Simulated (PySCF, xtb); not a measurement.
GeHF2Br, SMILES [F][GeH]([F])[Br].

GFN2-xTB run with xtb at its own geometry gives an orbital gap of 6.08 eV and a dipole moment of 3.73 D.

The structure is a stationary point at B3LYP-D3(BJ)/def2-SVP. The structure was generated by enumeration, and PubChem lists no compound with its InChIKey, so it may never have been made.

**Question.** What does ωB97X/def2-TZVPD in PySCF give? (The exact figures need the calculation; the answer reports its results.)

**Answer.** gap 12.28 eV (levels -11.68 and 0.60 eV), dipole 2.22 D.
